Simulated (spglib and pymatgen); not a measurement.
Space group P-62m (No. 189); a = 8.910 Å, b = 8.910 Å, c = 6.090 Å, α = 90.00°, β = 90.00°, γ = 120.00°

| atom | site | symmetry | x | y | z |
|---|---|---|---|---|---|
| Rb | 3g | m2m | 0.6960 | 0.6960 | 0.5000 |
| Rb | 3f | m2m | 0.0000 | 0.6400 | 0.0000 |
| S | 4h | 3.. | 0.3333 | 0.6667 | 0.3251 |
| S | 2e | 3.m | 0.0000 | 0.0000 | 0.1735 |

The cell is strained by +2 % along [100]; perpendicular directions and fractional coordinates are kept.

Question: Give the symmetry of the changed crystal and its independent sites.

Answer: Orthorhombic, point group mm2 (order 4, from 12), Pearson symbol oS24. (No energy is implied.) Sites in one of the equivalent settings:

Space group Amm2 (No. 38); a = 6.0903 Å, b = 15.4330 Å, c = 9.0884 Å, α = 90.00°, β = 90.00°, γ = 90.00°

| atom | site | symmetry | x | y | z |
|---|---|---|---|---|---|
| Rb | 4e | m.. | 0.5000 | 0.3480 | 0.3480 |
| Rb | 2b | mm2 | 0.5000 | 0.5000 | 0.8040 |
| Rb | 4d | m.. | 0.0000 | 0.1800 | 0.1800 |
| Rb | 2a | mm2 | 0.0000 | 0.0000 | 0.6400 |
| S | 8f | 1 | 0.3251 | 0.3333 | 0.0000 |
| S | 4c | .m. | 0.1735 | 0.0000 | 0.0000 |

Coordinates from mp-9062 of the Materials Project (computed, not measured). Analysis: spglib and pymatgen, 0.01 Å.
